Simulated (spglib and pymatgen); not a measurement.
Sr3Ca(CuO3)2: one structure

Space group Cm (No. 8); a = 13.0290 Å, b = 3.9373 Å, c = 6.9665 Å, α = 90.00°, β = 105.50°, γ = 90.00°

```
atom  site  symmetry       x       y       z
----  ----  --------  ------  ------  ------
Sr      2a         m  0.3526  0.5000  0.6763
Sr      2a         m  0.1476  0.0000  0.8266
Sr      2a         m  0.1483  0.0000  0.3217
Ca      2a         m  0.3541  0.5000  0.1770
Cu      2a         m  0.0006  0.5000  0.0062
Cu      2a         m  0.4990  0.0000  0.4936
O       2a         m  0.1546  0.5000  0.5779
O       2a         m  0.1600  0.5000  0.0795
O       2a         m  0.3450  0.0000  0.4116
O       2a         m  0.3450  0.0000  0.9333
O       2a         m  0.4963  0.5000  0.4905
O       2a         m  0.4968  0.5000  0.0057
```

Task: Compute the powder pattern for Mo Kα radiation (λ = 0.71073 Å).

Result: Simulated powder pattern, Mo Kα, λ = 0.71073 Å (kinematic, ideal powder, no thermal factors, no anomalous dispersion; the 30 strongest lines at most, above 1 %, up to 2θ = 45°):

```csv
2θ (°),d (Å),I/Imax (%),hkl
6.49,6.278,9.1,(200)
13.00,3.139,6.8,(400)
14.24,2.868,59,(310)
15.26,2.677,72,(-4 0 2)+(202)
15.66,2.609,100,(-1 1 2)
19.33,2.117,5.7,(510)
19.56,2.093,25,(600)
20.09,2.037,9.6,(-6 0 2)+(402)
20.40,2.006,17,(312)+(-5 1 2)
20.80,1.969,29,(020)
23.55,1.742,19,(-2 0 4)
25.15,1.632,38,(512)+(-7 1 2)
25.90,1.586,33,(-4 2 2)+(222)
26.17,1.569,4.5,(800)
27.62,1.489,20,(114)+(-5 1 4)
28.70,1.434,15,(620)
29.08,1.416,5.8,(-6 2 2)+(422)
30.64,1.345,10,(-9 1 2)+(712)
30.79,1.339,11,(404)+(-8 0 4)
31.62,1.304,15,(-2 2 4)
32.97,1.252,6.0,(330)
33.64,1.228,9.8,(-1 3 2)
37.04,1.119,5.1,(006)+(-6 0 6)
37.22,1.114,6.8,(-3 1 6)
37.45,1.107,11,(424)+(-8 2 4)
38.35,1.082,4.1,(-10 2 2)+(822)
39.21,1.059,8.6,(532)+(-7 3 2)
40.92,1.017,5.9,(134)+(-5 3 4)
42.86,0.973,6.2,(026)+(-6 2 6)
43.93,0.950,4.8,(-12 2 2)+(10 2 2)
```

The structure is the DFT-relaxed one (GGA, GGA+U or r2SCAN) of Materials Project entry mp-1218473. By spglib and pymatgen, symprec 0.01 Å.
